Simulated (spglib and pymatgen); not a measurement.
**K2EuGeSe5 in P2₁/c**

Space group P2₁/c (No. 14); a = 11.910 Å, b = 10.066 Å, c = 9.012 Å, α = γ = 90.00°, β = 91.23°

```json
[
 {"atom": "K", "site": "4e", "symmetry": "1", "x": "0.0568", "y": "0.3001", "z": "0.0393"},
 {"atom": "K", "site": "4e", "symmetry": "1", "x": "0.8001", "y": "0.0558", "z": "0.1257"},
 {"atom": "Eu", "site": "4e", "symmetry": "1", "x": "0.4827", "y": "0.2722", "z": "0.1060"},
 {"atom": "Ge", "site": "4e", "symmetry": "1", "x": "0.2529", "y": "0.0212", "z": "0.2923"},
 {"atom": "Se", "site": "4e", "symmetry": "1", "x": "0.5861", "y": "0.0662", "z": "0.3373"},
 {"atom": "Se", "site": "4e", "symmetry": "1", "x": "0.2914", "y": "0.2457", "z": "0.3588"},
 {"atom": "Se", "site": "4e", "symmetry": "1", "x": "0.5909", "y": "0.4647", "z": "0.3625"},
 {"atom": "Se", "site": "4e", "symmetry": "1", "x": "0.2484", "y": "0.6327", "z": "0.0007"},
 {"atom": "Se", "site": "4e", "symmetry": "1", "x": "0.0697", "y": "0.9870", "z": "0.1935"}
]
```

Q: Expand the sites to the full conventional cell.

A: 36 atoms, in fractional coordinates:

```json
[
 {"atom": "K", "x": "0.0568", "y": "0.1999", "z": "0.5393"},
 {"atom": "K", "x": "0.0568", "y": "0.3001", "z": "0.0393"},
 {"atom": "K", "x": "0.9432", "y": "0.6999", "z": "0.9607"},
 {"atom": "K", "x": "0.9432", "y": "0.8001", "z": "0.4607"},
 {"atom": "K", "x": "0.1999", "y": "0.5558", "z": "0.3743"},
 {"atom": "K", "x": "0.1999", "y": "0.9442", "z": "0.8743"},
 {"atom": "K", "x": "0.8001", "y": "0.0558", "z": "0.1257"},
 {"atom": "K", "x": "0.8001", "y": "0.4442", "z": "0.6257"},
 {"atom": "Eu", "x": "0.4827", "y": "0.2278", "z": "0.6060"},
 {"atom": "Eu", "x": "0.4827", "y": "0.2722", "z": "0.1060"},
 {"atom": "Eu", "x": "0.5173", "y": "0.7278", "z": "0.8940"},
 {"atom": "Eu", "x": "0.5173", "y": "0.7722", "z": "0.3940"},
 {"atom": "Ge", "x": "0.2529", "y": "0.0212", "z": "0.2923"},
 {"atom": "Ge", "x": "0.2529", "y": "0.4788", "z": "0.7923"},
 {"atom": "Ge", "x": "0.7471", "y": "0.5212", "z": "0.2077"},
 {"atom": "Ge", "x": "0.7471", "y": "0.9788", "z": "0.7077"},
 {"atom": "Se", "x": "0.4139", "y": "0.5662", "z": "0.1627"},
 {"atom": "Se", "x": "0.4139", "y": "0.9338", "z": "0.6627"},
 {"atom": "Se", "x": "0.5861", "y": "0.0662", "z": "0.3373"},
 {"atom": "Se", "x": "0.5861", "y": "0.4338", "z": "0.8373"},
 {"atom": "Se", "x": "0.2914", "y": "0.2457", "z": "0.3588"},
 {"atom": "Se", "x": "0.2914", "y": "0.2543", "z": "0.8588"},
 {"atom": "Se", "x": "0.7086", "y": "0.7457", "z": "0.1412"},
 {"atom": "Se", "x": "0.7086", "y": "0.7543", "z": "0.6412"},
 {"atom": "Se", "x": "0.4091", "y": "0.5353", "z": "0.6375"},
 {"atom": "Se", "x": "0.4091", "y": "0.9647", "z": "0.1375"},
 {"atom": "Se", "x": "0.5909", "y": "0.0353", "z": "0.8625"},
 {"atom": "Se", "x": "0.5909", "y": "0.4647", "z": "0.3625"},
 {"atom": "Se", "x": "0.2484", "y": "0.6327", "z": "0.0007"},
 {"atom": "Se", "x": "0.2484", "y": "0.8673", "z": "0.5007"},
 {"atom": "Se", "x": "0.7516", "y": "0.1327", "z": "0.4993"},
 {"atom": "Se", "x": "0.7516", "y": "0.3673", "z": "0.9993"},
 {"atom": "Se", "x": "0.0697", "y": "0.5130", "z": "0.6935"},
 {"atom": "Se", "x": "0.0697", "y": "0.9870", "z": "0.1935"},
 {"atom": "Se", "x": "0.9303", "y": "0.0130", "z": "0.8065"},
 {"atom": "Se", "x": "0.9303", "y": "0.4870", "z": "0.3065"}
]
```

Structure: Materials Project mp-628810, relaxed with DFT. By spglib and pymatgen, symprec 0.01 Å.
